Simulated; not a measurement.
Input (CCSD(T)/def2-SVPD):

Input for the program:
```yaml
crystal:
  periodic: [false, false, false]
  atoms:
    - {symbol: Li, position_ang: [-1.19907234, -0.85376946, 0.01581383]}
    - {symbol: Li, position_ang: [1.58418965, -0.95596872, -0.00583821]}
    - {symbol: Li, position_ang: [-0.38511731, 1.80973817, -0.00997563]}
basis:
  gaussian:
    orbitals: def2-SVPD
magnetization: {spin_polarized: true, initial_magnetization: 1}
correlation: {method: ccsd_t, electrons: outside_noble_gas}
output: {forces: true}
```

Output:

```
Functional definition: HF
integrals: 0.02 GiB planned
501 factors; integrals over basis functions are off by at most 9.2e-5 eV
mean field: 0.06 GiB planned
mean field evaluation 1: about -606.2820 eV, gradient 2.4e0 eV
mean field evaluation 2: about -606.2820 eV, gradient 2.4e0 eV
mean field evaluation 4: about -606.5628 eV, gradient 6.3e-1 eV
mean field evaluation 8: about -606.6980 eV, gradient 2.4e-1 eV
mean field evaluation 16: about -606.7218 eV, gradient 2.9e-6 eV
mean field evaluation 32: about -605.8265 eV, gradient 5.3e-2 eV
mean field evaluation 64: about -606.5760 eV, gradient 4.9e-2 eV
mean field evaluation 96: about -605.8270 eV, gradient 1.3e-4 eV
mean field evaluation 128: about -606.5761 eV, gradient 2.9e-2 eV
mean field evaluation 160: about -606.5749 eV, gradient 6.3e-2 eV
mean field evaluation 192: about -605.4743 eV, gradient 1.3e0 eV
mean field evaluation 224: about -606.1882 eV, gradient 2.3e-3 eV
mean field evaluation 256: about -605.0883 eV, gradient 7.7e-3 eV
mean field evaluation 288: about -604.7969 eV, gradient 3.0e-2 eV
mean field evaluation 320: about -604.5825 eV, gradient 2.6e-2 eV
mean field evaluation 352: about -604.2399 eV, gradient 3.6e0 eV
mean field evaluation 384: about -604.1708 eV, gradient 3.2e-4 eV
mean field evaluation 416: about -604.2985 eV, gradient 6.6e-1 eV
mean field evaluation 448: about -604.0729 eV, gradient 1.2e0 eV
mean field evaluation 480: about -604.1421 eV, gradient 8.9e-4 eV
mean field evaluation 512: about -605.0874 eV, gradient 6.0e-3 eV
mean field -606.72183952 eV, -22.2966163516 hartree, gradient 2.9e-6 eV, S^2 1.183085; 27 other end points of the search recorded, 0 dependent functions left out
determinant -606.72183952 eV, -22.2966163516 hartree, with singles and doubles -607.45530858 eV, -22.3235708424 hartree
determinant -606.57642911 eV, -22.2912726175 hartree, with singles and doubles -607.27742200 eV, -22.3170336309 hartree
determinant -606.52691012 eV, -22.2894528283 hartree, with singles and doubles -607.39557071 eV, -22.3213755162 hartree
determinant -606.18820275 eV, -22.2770055620 hartree, with singles and doubles -607.16088941 eV, -22.3127511373 hartree
determinant -605.82699942 eV, -22.2637315842 hartree, with singles and doubles -606.74693999 eV, -22.2975387767 hartree
determinant -605.08834625 eV, -22.2365865809 hartree, with singles and doubles -606.01707686 eV, -22.2707168016 hartree
determinant -605.02490354 eV, -22.2342551046 hartree, with singles and doubles -605.98664959 eV, -22.2695986199 hartree
determinant -604.99138904 eV, -22.2330234695 hartree, with singles and doubles -605.62025426 eV, -22.2561338399 hartree
determinant -604.79709163 eV, -22.2258831712 hartree, with singles and doubles -606.01462409 eV, -22.2706266638 hartree
determinant -604.68409583 eV, -22.2217306523 hartree, with singles and doubles -605.64333906 eV, -22.2569821907 hartree
determinant -604.65505800 eV, -22.2206635314 hartree, with singles and doubles -605.65250945 eV, -22.2573191962 hartree
determinant -604.58254994 eV, -22.2179989094 hartree, with singles and doubles -605.75750272 eV, -22.2611776279 hartree
determinant -604.47567103 eV, -22.2140711821 hartree, with singles and doubles -605.63551894 eV, -22.2566948065 hartree
determinant -604.23282948 eV, -22.2051469198 hartree, with singles and doubles -605.48041361 eV, -22.2509947910 hartree
determinant -604.17081494 eV, -22.2028679273 hartree, with singles and doubles -604.89653016 eV, -22.2295374697 hartree
determinant -606.72183952 eV, -22.2966163516 hartree, with singles and doubles -607.48684728 eV, -22.3247298680 hartree
determinant -606.57642911 eV, -22.2912726175 hartree, with singles and doubles -607.42242253 eV, -22.3223623023 hartree
determinant -606.52691012 eV, -22.2894528283 hartree, with singles and doubles -607.45620361 eV, -22.3236037339 hartree
determinant -606.18820275 eV, -22.2770055620 hartree, with singles and doubles -607.16857704 eV, -22.3130336527 hartree
3 core orbitals not correlated
reference -606.72183952 eV, -22.2966163516 hartree; 2, 1 occupied and 31, 32 virtual orbitals, 501 factors
densities: 0.09 GiB planned
second order -0.31779965 eV of doubles, -0.00000000 eV of singles
coupled cluster: 0.08 GiB planned
cycle   1  -0.76500729 eV  change    4.6e-7 eV  update   6.6e-6
cycle   2  -0.76500557 eV  change    1.7e-6 eV  update   6.0e-6
cycle   3  -0.76500522 eV  change    3.5e-7 eV  update   4.5e-6
cycle   4  -0.76500540 eV  change   -1.8e-7 eV  update   3.3e-6
cycle   5  -0.76500570 eV  change   -3.0e-7 eV  update   2.0e-6
cycle   6  -0.76500572 eV  change   -1.2e-8 eV  update   9.3e-7
cycle   7  -0.76500559 eV  change    1.3e-7 eV  update   5.5e-7
cycle   8  -0.76500548 eV  change    1.1e-7 eV  update   3.2e-7
coupled cluster: 0.08 GiB planned
perturbative correction -0.01711815 eV, -0.0006290805 hartree
the calculation of the forces begins
Total energy: -607.50396315 eV, -22.3253588648 hartree
Atom 0 at    -1.199072    -0.853769     0.015814 Å, force    -0.168915    -0.120272     0.002228 eV/Å
Atom 1 at     1.584190    -0.955969    -0.005838 Å, force     0.117247     0.014086    -0.001045 eV/Å
Atom 2 at    -0.385117     1.809738    -0.009976 Å, force     0.051668     0.106186    -0.001183 eV/Å
Dipole moment:     0.063444     0.045174    -0.000837 e Å
```

It need not be the lowest isomer of its formula.

The determinant is spin-contaminated: <S^2> is 1.18 against 0.75 for a pure state.
